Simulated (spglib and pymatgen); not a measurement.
## PrTa3O9 in P2₁/m

Space group P2₁/m (No. 11); a = 5.4395 Å, b = 7.5723 Å, c = 8.2196 Å, α = 90.00°, β = 92.39°, γ = 90.00°

```csv
atom,site,symmetry,x,y,z
Pr,2e,m,0.0329,0.2500,0.4341
Ta,4f,1,0.4742,0.0072,0.6996
Ta,2a,-1,0.0000,0.0000,0.0000
O,4f,1,0.3166,0.5480,0.1216
O,4f,1,0.8450,0.0544,0.2129
O,2e,m,0.3552,0.2500,0.6619
O,4f,1,0.2675,0.5369,0.4669
O,2e,m,0.0843,0.2500,0.9848
O,2e,m,0.4445,0.2500,0.3120
```

Question: How many optical modes are there at Γ, of which symmetry, and which show in IR and Raman spectra?

Answer: Point group 2/m, 26 atoms in the primitive cell, 78 modes. Γ = 20Ag + 16Bg + 19Au + 23Bu. Acoustic: Au + 2Bu. IR active: 18Au + 21Bu. Raman active: 20Ag + 16Bg. Silent: none. (Labels as in phonopy's character tables, standard setting.)

The structure is the DFT-relaxed one (GGA, GGA+U or r2SCAN) of Materials Project entry mp-558248. (spglib and pymatgen; tolerance 0.01 Å.)
